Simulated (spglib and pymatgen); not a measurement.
# V₃ReB₄ structure problem

Here is the system:

```cif
data_B4ReV3
_chemical_formula_sum 'V3 Re1 B4'
_space_group_name_H-M_alt 'P 1'
_space_group_IT_number 1
_cell_length_a 2.98299
_cell_length_b 3.05247
_cell_length_c 8.10220
_cell_angle_alpha 90.000
_cell_angle_beta 90.000
_cell_angle_gamma 90.000
loop_
_space_group_symop_operation_xyz
  'x, y, z'
loop_
_atom_site_label
_atom_site_type_symbol
_atom_site_fract_x
_atom_site_fract_y
_atom_site_fract_z
_atom_site_occupancy
V1 V 0.00000 0.50000 0.64560 1
V2 V 0.50000 0.50000 0.36020 1
V3 V 0.50000 0.00000 0.85220 1
Re1 Re 0.00000 0.00000 0.15070 1
B1 B 0.00000 0.00000 0.44150 1
B2 B 0.00000 0.50000 0.92920 1
B3 B 0.50000 0.50000 0.05560 1
B4 B 0.50000 0.00000 0.56510 1
```

Q: Find the space group, the conventional cell and the occupied Wyckoff positions.

A: Orthorhombic, point group mm2, Pearson symbol oP8; the primitive cell holds 8 atoms. Sites, in one of the equivalent choices of origin:

Space group Pmm2 (No. 25); a = 2.9830 Å, b = 3.0525 Å, c = 8.1022 Å, α = β = γ = 90.00°

```
atom  site  symmetry       x       y       z
----  ----  --------  ------  ------  ------
V       1b       mm2  0.0000  0.5000  0.6456
V       1d       mm2  0.5000  0.5000  0.3602
V       1c       mm2  0.5000  0.0000  0.8522
Re      1a       mm2  0.0000  0.0000  0.1507
B       1a       mm2  0.0000  0.0000  0.4415
B       1b       mm2  0.0000  0.5000  0.9292
B       1d       mm2  0.5000  0.5000  0.0556
B       1c       mm2  0.5000  0.0000  0.5651
```

Coordinates from mp-1216475 of the Materials Project (computed, not measured). Worked out with spglib and pymatgen to 0.01 Å.
